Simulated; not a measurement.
The compound is VS2 (1T sheet).

The cell holds 3 atoms: 1 V and 2 S. Cell: a = 3.098 Å, b = 3.098 Å, c = 29.382 Å, α = 90.0°, β = 90.0°, γ = 120.0°. Vacuum lies along c.

```xyz
3
Lattice="0.0000 2.1907 2.1907 2.1907 -2.1907 0.0000 16.9635 16.9635 -16.9635" Properties=species:S:1:pos:R:3
V     5.4244    5.4244   -5.4244
S     7.7266    5.5360   -5.5360
S     5.3129    5.3129   -3.1223
```

The structure was relaxed with LDA. The structure was generated from a model, not taken from a measurement. The runs that relaxed it are not among those shown. The program's search for lower electronic states was switched off, so nothing shows that the state found is the lowest. PAW set soft_2, made with PBE.

A constrained-RPA run (non-magnetic LDA; V d + anion p, bands v7 to c4, 6×6×1 mesh, medium accuracy) builds 11 functions on bands 10 eV wide, with 13.0 electrons in the window. The bare on-site interaction is 18.0 eV and the bare J 0.61 eV.

Estimate U, U′ and J.

On the V d shell, U = 9.04 eV (50 % of the bare value), U′ = 8.03 eV, J = 0.49 eV.

The parent state is non-magnetic and the interaction static (zero frequency); U depends on the window and the orbitals, so it belongs to this model alone. A window that holds the anion p bands defines a model with explicit ligands; its U belongs to that model and is not the U of DFT+U.

Cost of the run (SCF and constrained RPA, LDA, VS2, 3 atoms, k-mesh 12×12×1, cutoff 420 eV, screening k-mesh 6×6×1): 2.3 min of wall time on 8 threads of Arm Neoverse V2, shared host.

[Paths, hosts, dates, memory and timing lines, banners, echoed tables and standing remarks are left out of the program output.]

[Logs are printed without paths, hosts, clocks, repeated set-up lines and the standing remarks that a program may print on its own settings, such as how far it seeks lower states.]

[Runs of the session that timed out or met a known fault of the program may be left out.]

[Hosts, paths, dates, database ids (printed as entryN), source tags and the programs' standing remarks are cut or masked in the printed files.]
